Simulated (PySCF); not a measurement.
Gas-phase reaction: VF₅ + 2 O → VOF₃ + F₂O

Computed with PySCF (xtb for GFN2) and rigid-rotor harmonic-oscillator thermochemistry at 1 bar. † marks an energy on the PBE0/def2-TZVP geometry and frequencies; other levels use their own. MP2 and CCSD(T) freeze the core. Open shells (unrestricted): O (multiplicity 3); the rest are closed-shell singlets. GFN2 has no spin-polarisation term. Spin-orbit splitting is ignored; it lowers the true energy and changes the entropy of O. MP2 isn't extrapolated to the basis-set limit. CCSD(T) isn't extrapolated to the basis-set limit. Warning, large T1 diagnostic: VF₅, VOF₃ (CCSD(T)/def2-TZVPP†).

```
level                ΔH°(298 K), kJ
-------------------  --------------
BLYP/def2-TZVP†                   …
CCSD(T)/def2-TZVPP†            -221
GFN2-xTB                          …
M06-2X/def2-TZVP†              -220
MP2/def2-SVP†                  -291
MP2/def2-TZVPP†                -332
PBE/def2-SVP                   -323
PBE0/def2-SVP†                    …
LDA/def2-TZVP†                    …
```

Question: What belongs in the gaps?

Answer: 
- BLYP/def2-TZVP†, ΔH°(298 K), kJ: -274
- GFN2-xTB, ΔH°(298 K), kJ: -773
- PBE0/def2-SVP†, ΔH°(298 K), kJ: -224
- LDA/def2-TZVP†, ΔH°(298 K), kJ: -440
